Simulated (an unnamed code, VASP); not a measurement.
## Cross-check of TiTeS (1T-TiSTe 3 layers, AA) between VASP and the unnamed code

Wanted: the spread between two codes on one cell, functional and k mesh. The cell is taken from a series of runs on this material, whose earlier steps may have relaxed, scaled, displaced or heated it; both programs get it as it stands.

Calculated with the unnamed code; plane waves, with VASP 6.6.1 beside it; PBE, spin-orbit coupling.

## (1) The structure

The cell holds 9 atoms: 3 Te, 3 Ti and 3 S. Its edges and angles: a = 3.522 Å, b = 3.522 Å, c = 33.403 Å, α = 90.0°, β = 90.0°, γ = 120.0°. Vacuum lies along c.

## (2) VASP: single point, PBE, spin-orbit coupling

A single point takes one fixed geometry, so differences don't come from the geometry; what else differs is listed under the comparison.

Lines of VASP's logs that name or quote its potential files are left out.

INCAR reads:

```
SYSTEM = TiTeS
PREC = Accurate
ENCUT = 400
EDIFF = 1E-06
NELM = 200
ISMEAR = -1
SIGMA = 0.02585
LREAL = .FALSE.
ALGO = Normal
GGA = PE
LNONCOLLINEAR = .TRUE.
MAGMOM = 0 0 0 0 0 0 0 0 0 0 0 0 0 0 0 0 0 0 0 0 0 0 0 0 0 0 0
NBANDS = 90
GGA_COMPAT = .FALSE.
LASPH = .TRUE.
LSORBIT = .TRUE.
LMAXMIX = 4
LORBIT = 11
LWAVE = .FALSE.
LCHARG = .FALSE.
ISIF = 2
LDIPOL = .TRUE.
IDIPOL = 3
DIPOL = 0.5 0.5 0.503
LVHAR = .TRUE.
NELMDL = -8
KPAR = 2
```

POSCAR reads:

```
TiTeS
1.0
    3.5219816187      0.0000000000      0.0000000000
   -1.7609908094      3.0501255535      0.0000000000
    0.0000000000      0.0000000000     33.4028842115
Te Ti S
3 3 3
Direct
    0.6666666667      0.3333333333      0.2694378109
    0.6666666667      0.3333333333      0.4528565527
    0.6666666667      0.3333333333      0.6360273030
    0.0000000000      1.0000000000      0.3264248172
    0.0000000000      1.0000000000      0.5096017685
    0.0000000000      1.0000000000      0.6930672985
    0.3333333334      0.6666666666      0.3641969094
    0.3333333334      0.6666666666      0.5474153269
    0.3333333334      0.6666666666      0.7305621891
```

KPOINTS reads:

```
Automatic mesh
0
Gamma
12 12 1
0 0 0
```

PAW data sets: Te, Ti_sv and S (PBE family, release 64).

On the command line:

```bash
$ mpirun -np 2 vasp_ncl
```

Numbers of over 12 decimals in the logs are rounded to 6 here.

The program printed:

```text
[banner, memory and clock lines left out]
running    2 mpi-ranks, on    1 nodes
 distrk:  each k-point on    1 cores,    2 groups
 distr:  one band on    1 cores,    1 groups

 POSCAR found type information on POSCAR TeTiS
 POSCAR found :  3 types and       9 ions
 LDA part: xc-table for (Slater+PW92), standard interpolation
 POSCAR, INCAR and KPOINTS ok, starting setup
 FFT: planning ... GRIDC
 FFT: planning ... GRID_SOFT
 FFT: planning ... GRID
 WAVECAR not read
 entering main loop
       N       E                     dE             d eps       ncg     rms          rms(c)
DAV:   1     0.682625203558E+03    0.68263E+03   -0.29107E+04  6492   0.120E+03
DAV:   2     0.388992191513E+02   -0.64373E+03   -0.62310E+03  6526   0.364E+02
DAV:   3    -0.500116761423E+02   -0.88911E+02   -0.87406E+02  7876   0.128E+02
DAV:   4    -0.613757999177E+02   -0.11364E+02   -0.11321E+02  8552   0.391E+01
DAV:   5    -0.626371626615E+02   -0.12614E+01   -0.12607E+01  8470   0.111E+01
DAV:   6    -0.626736737740E+02   -0.36511E-01   -0.36506E-01  8426   0.248E+00
DAV:   7    -0.626758398304E+02   -0.21661E-02   -0.21660E-02  8598   0.449E-01
DAV:   8    -0.626758704736E+02   -0.30643E-04   -0.30643E-04  8432   0.714E-02    0.246E+01
DAV:   9    -0.592662171886E+02    0.34097E+01   -0.79509E+01  7756   0.502E+01    0.216E+01
DAV:  10    -0.103119404344E+03   -0.43853E+02   -0.28046E+02  8482   0.574E+01    0.500E+01
DAV:  11    -0.559878510993E+02    0.47132E+02   -0.52679E+01  7552   0.289E+01    0.123E+01
DAV:  12    -0.556374819024E+02    0.35037E+00   -0.26705E+01  7566   0.209E+01    0.775E+00
DAV:  13    -0.582403438815E+02   -0.26029E+01   -0.29739E+01  8612   0.207E+01    0.126E+01
DAV:  14    -0.548127940489E+02    0.34275E+01   -0.98723E+00  7966   0.154E+01    0.395E+00
[...]
DAV:  31    -0.546584967405E+02   -0.35422E-05   -0.15125E-05  6100   0.145E-02    0.367E-02
DAV:  32    -0.546585114172E+02   -0.14677E-04   -0.14816E-05  7246   0.154E-02    0.310E-02
DAV:  33    -0.546585464959E+02   -0.35079E-04   -0.38324E-05  7606   0.236E-02    0.201E-02
DAV:  34    -0.546585580841E+02   -0.11588E-04   -0.89818E-06  6306   0.110E-02    0.156E-02
DAV:  35    -0.546585672980E+02   -0.92139E-05   -0.19884E-06  4470   0.613E-03    0.133E-02
DAV:  36    -0.546585814947E+02   -0.14197E-04   -0.73899E-06  5514   0.914E-03    0.749E-03
DAV:  37    -0.546585847968E+02   -0.33022E-05   -0.14709E-06  4460   0.459E-03    0.571E-03
DAV:  38    -0.546585850107E+02   -0.21387E-06   -0.13793E-07  2810   0.195E-03
   1 F= -.54658585E+02 E0= -.54654457E+02  d E =-.825559E-02  mag=     0.0000    -0.0000    -0.0000
```

OUTCAR, selected parts (step 2):

```text
ion  position               nearest neighbor table
   1  0.667  0.333  0.269-   4 2.79   4 2.79   4 2.79
   2  0.667  0.333  0.453-   5 2.78   5 2.78   5 2.78
   3  0.667  0.333  0.636-   6 2.79   6 2.79   6 2.79
   4  0.000  0.000  0.326-   7 2.39   7 2.39   7 2.39   1 2.79   1 2.79   1 2.79
   5  0.000  0.000  0.510-   8 2.39   8 2.39   8 2.39   2 2.78   2 2.78   2 2.78
   6  0.000  0.000  0.693-   9 2.39   9 2.39   9 2.39   3 2.79   3 2.79   3 2.79
   7  0.333  0.667  0.364-   4 2.39   4 2.39   4 2.39
   8  0.333  0.667  0.547-   5 2.39   5 2.39   5 2.39
   9  0.333  0.667  0.731-   6 2.39   6 2.39   6 2.39

  LATTYP: Found a hexagonal cell.
 ALAT       =     3.5219816187
 C/A-ratio  =     9.4841165650

 Subroutine GETGRP returns: Found  6 space group operations
 (whereof  6 operations were pure point group operations)

The static configuration has the point symmetry C_3v.

 Found     31 irreducible k-points:

   k-points           NKPTS =     31   k-points in BZ     NKDIM =     31   number of bands    NBANDS=     90

   dimension x,y,z NGX =    24 NGY =   24 NGZ =  224
   dimension x,y,z NGXF=    48 NGYF=   48 NGZF=  448

   ENCUT  =  400.0 eV  29.40 Ry    5.42 a.u.   5.74  5.74 54.47*2*pi/ulx,y,z

   NELECT =      72.0000    total number of electrons

 k-points in reciprocal lattice and weights: Automatic mesh
   0.00000000  0.00000000  0.00000000       0.007
   0.08333333  0.00000000  0.00000000       0.021
  -0.08333333 -0.00000000  0.00000000       0.021
   0.16666667  0.00000000  0.00000000       0.021
  -0.16666667 -0.00000000  0.00000000       0.021
   0.25000000  0.00000000  0.00000000       0.021
  -0.25000000  0.00000000  0.00000000       0.021
   0.33333333  0.00000000  0.00000000       0.021
  -0.33333333 -0.00000000  0.00000000       0.021
[...]
-0.33333333 -0.25000000  0.00000000       0.042
   0.33333333  0.33333333  0.00000000       0.014

 dipolmoment           0.000000      0.000000      0.034358 electrons x Angstroem

 average (electrostatic) potential at core
       1 -92.6211       2 -92.6175       3 -92.6092       4 -79.9997       5 -79.9817
       6 -80.0095       7 -90.1003       8 -90.0737       9 -89.9496

 E-fermi :   1.7150

 k-point     1 :       0.0000    0.0000    0.0000
  band No.  band energies     occupation
    ...
     56      -1.1717      1.00000
     57      -0.3158      1.00000
     58      -0.3158      1.00000
     59       0.5041      1.00000
     60       0.5041      1.00000
     61       1.9824      0.00003
     62       1.9824      0.00003
     63       1.9868      0.00003
     64       1.9868      0.00003
     65       1.9974      0.00002
    ...

 k-point     2 :       0.0833    0.0000    0.0000
  band No.  band energies     occupation
    ...
     62       1.4928      0.99982
     63       1.5400      0.99885
     64       1.5487      0.99839
     65       1.5977      0.98942
     66       1.6049      0.98605
     67       1.7598      0.14993
     68       1.7669      0.11817
     69       1.7926      0.04735
     70       1.7989      0.03741
     71       1.8225      0.01538
    ...

 k-point     3 :      -0.0833   -0.0000    0.0000
  band No.  band energies     occupation
    ...
     62       1.4928      0.99982
     63       1.5400      0.99885
     64       1.5487      0.99839
     65       1.5977      0.98942
     66       1.6049      0.98605
     67       1.7598      0.14993
     68       1.7669      0.11817
     69       1.7926      0.04735
     70       1.7989      0.03741
     71       1.8225      0.01538
    ...

  Total        3.6022689      3.6022689      3.0286639     -0.0000000      0.0000000      0.0000000
  in kB       16.0841437     16.0841437     13.5229954     -0.0000000      0.0000000      0.0000000
  external PRESSURE =      15.2304276 kB  Pullay stress =       0.0000000 kB

  energy-cutoff  :      400.00
  volume of cell :      358.83
      direct lattice vectors                 reciprocal lattice vectors
     3.521981619  0.000000000  0.000000000     0.283931067  0.163927678  0.000000000
    -1.760990809  3.050125554  0.000000000     0.000000000  0.327855356  0.000000000
     0.000000000  0.000000000 33.402884212     0.000000000  0.000000000  0.029937535

 POSITION                                       TOTAL-FORCE (eV/Angst)
 -----------------------------------------------------------------------------------
      1.76099      1.01671      9.00000         0.000000      0.000000     -0.171688
      1.76099      1.01671     15.12671        -0.000000      0.000000     -0.010366
      1.76099      1.01671     21.24515        -0.000000      0.000000      0.028636
      0.00000      0.00000     10.90353         0.000000     -0.000000     -0.078693
      0.00000      0.00000     17.02217         0.000000      0.000000     -0.016396
      0.00000      0.00000     23.15045        -0.000000      0.000000      0.074839
      0.00000      2.03342     12.16523         0.000000      0.000000      0.022557
      0.00000      2.03342     18.28525        -0.000000      0.000000      0.026185
      0.00000      2.03342     24.40288         0.000000      0.000000      0.124926
 -----------------------------------------------------------------------------------
    total drift:                               -0.000001      0.000000      0.001140

  FREE ENERGIE OF THE ION-ELECTRON SYSTEM (eV)
  ---------------------------------------------------
  free  energy   TOTEN  =       -54.6585850107 eV

  energy  without entropy=      -54.6503294179  energy(sigma->0) =      -54.65445721

 vacuum level on the upper side and lower side of the slab         6.855         6.277

 Spin-Orbit-Coupling matrix elements
 Ion:    1  E_soc:     -0.2086619
 Ion:    2  E_soc:     -0.2124497
 Ion:    3  E_soc:     -0.2127633
 Ion:    4  E_soc:     -0.0123008
 Ion:    5  E_soc:     -0.0124273
 Ion:    6  E_soc:     -0.0124000
 Ion:    7  E_soc:     -0.0020048
 Ion:    8  E_soc:     -0.0020319
 Ion:    9  E_soc:     -0.0020062

 total charge
# of ion       s       p       d       tot
------------------------------------------
    1        1.393   1.980   0.042   3.415
    2        1.397   1.970   0.045   3.413
    3        1.398   1.968   0.045   3.410
    4        2.177   6.154   1.887  10.218
    5        2.178   6.156   1.887  10.220
    6        2.179   6.157   1.878  10.214
    7        1.350   2.399   0.000   3.749
    8        1.350   2.399   0.000   3.749
    9        1.349   2.402   0.000   3.751
--------------------------------------------------
tot         14.770  31.586   5.783  52.139

 magnetization (x)
# of ion       s       p       d       tot
------------------------------------------
    1        0.000   0.000  -0.000  -0.000
    2        0.000   0.000   0.000   0.000
    3        0.000   0.000  -0.000   0.000
    4       -0.000   0.000  -0.000  -0.000
    5        0.000   0.000  -0.000  -0.000
    6       -0.000   0.000   0.000  -0.000
    7        0.000  -0.000   0.000  -0.000
    8        0.000   0.000   0.000   0.000
    9       -0.000   0.000   0.000  -0.000
--------------------------------------------------
tot         -0.000   0.000  -0.000  -0.000

 magnetization (y)
# of ion       s       p       d       tot
------------------------------------------
    1        0.000   0.000   0.000   0.000
    2        0.000   0.000   0.000   0.000
    3        0.000   0.000   0.000   0.000
    4        0.000   0.000   0.000   0.000
    5        0.000   0.000   0.000   0.000
    6        0.000   0.000   0.000   0.000
    7        0.000   0.000   0.000   0.000
    8        0.000  -0.000   0.000  -0.000
    9        0.000   0.000   0.000   0.000
--------------------------------------------------
tot          0.000  -0.000   0.000  -0.000

 magnetization (z)
# of ion       s       p       d       tot
------------------------------------------
    1        0.000   0.000   0.000   0.000
    2        0.000   0.000  -0.000  -0.000
    3       -0.000   0.000   0.000  -0.000
    4        0.000   0.000   0.000   0.000
    5        0.000   0.000  -0.000  -0.000
    6       -0.000  -0.000   0.000   0.000
    7        0.000  -0.000   0.000  -0.000
    8       -0.000   0.000   0.000   0.000
    9        0.000   0.000   0.000   0.000
--------------------------------------------------
tot          0.000   0.000  -0.000   0.000

[... 3 further parts left out ...]
```

(Continued in part 2 of 2.)

[Lines on the potential files, build, host, timing and source positions are cut from VASP's logs without a mark.]

[Logs are printed without paths, hosts, clocks, repeated set-up lines and the standing remarks that a program may print on its own settings, such as how far it seeks lower states.]

[Hosts, paths, dates, database ids (printed as entryN), source tags and the programs' standing remarks are cut or masked in the printed files.]

[VASP runs that did not converge can be left out without a line of their own.]
